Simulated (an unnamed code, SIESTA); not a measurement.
A SIESTA input for a self-consistent single point of ZnF₂ (P4_2/mnm, 6 atoms in the cell) (DFT, GGA PBEsol, numerical atomic orbitals DZP, PseudoDojo PBEsol standard norm-conserving potentials (rewritten from UPF to PSML)):

```
# files in the folder: Zn.psml F.psml (PseudoDojo PBEsol standard)
SystemName  ZnF2
SystemLabel ZnF2

NumberOfAtoms                6
NumberOfSpecies              2
%block ChemicalSpeciesLabel
  1 30 Zn
  2 9 F
%endblock ChemicalSpeciesLabel
LatticeConstant              1.0 Bohr
%block LatticeVectors
     9.012578210    0.000000000    0.000000000
     0.000000000    9.012578210    0.000000000
     0.000000000    0.000000000    6.003780840
%endblock LatticeVectors
AtomicCoordinatesFormat      ScaledCartesian
%block AtomicCoordinatesAndAtomicSpecies
     4.506289105    4.506289105    3.001890420  1
     0.000000000    0.000000000    0.000000000  1
     6.280505251    6.280505251    0.000000000  2
     2.732072958    2.732072958    0.000000000  2
     7.238362063    1.774216146    3.001890420  2
     1.774216146    7.238362063    3.001890420  2
%endblock AtomicCoordinatesAndAtomicSpecies

XC.functional                GGA
XC.authors                   PBEsol
PAO.BasisSize                DZP
PAO.EnergyShift              0.005 Ry
MeshCutoff                   350 Ry
%block kgrid.MonkhorstPack
    5   0   0  0.0
    0   5   0  0.0
    0   0   7  0.0
%endblock kgrid.MonkhorstPack
OccupationFunction           FD
ElectronicTemperature        20.0 meV

MaxSCFIterations             150
SCF.Mixer.Method             Pulay
SCF.Mixer.Weight             0.25
SCF.Mixer.History            6
SCF.DM.Tolerance             1.0E-05
Diag.ParallelOverK           true
WriteForces                  true
```

Write the same calculation as an input for the unnamed code.

This is the input that was run; spellings and numerical settings could be chosen otherwise.

Input for the unnamed code:
```yaml
crystal:
  lattice:
    - [4.76925100, 0.00000000, 0.00000000]
    - [0.00000000, 4.76925100, 0.00000000]
    - [0.00000000, 0.00000000, 3.17706400]
  atoms:
    - { symbol: Zn, position: [0.50000000, 0.50000000, 0.50000000] }
    - { symbol: Zn, position: [0.00000000, 0.00000000, 0.00000000] }
    - { symbol: F, position: [0.69686000, 0.69686000, 0.00000000] }
    - { symbol: F, position: [0.30314000, 0.30314000, 0.00000000] }
    - { symbol: F, position: [0.80314000, 0.19686000, 0.50000000] }
    - { symbol: F, position: [0.19686000, 0.80314000, 0.50000000] }
kpoints:
  mp_grid: { grid: [5, 5, 7] }
hamiltonian:
  xc: pbesol
  pseudopotentials: { paw: { folder: ./paw }, kind: paw }
scf:
  occupations: { method: fermi_dirac, width: 0.02 eV }
output:
  forces: true
  eigenvalues: true
  stress: true
```

Basis, cutoffs, solver keys and any potentials are the target program's own. This input uses DFT, PBEsol, plane waves, PAW files made with PBE.

The starting cell comes from a database of computed structures (which also holds hypothetical and non-ambient phases and stackings), without a prior relaxation at this level. Its lattice was rescaled by a random factor within 2.5 % of one.
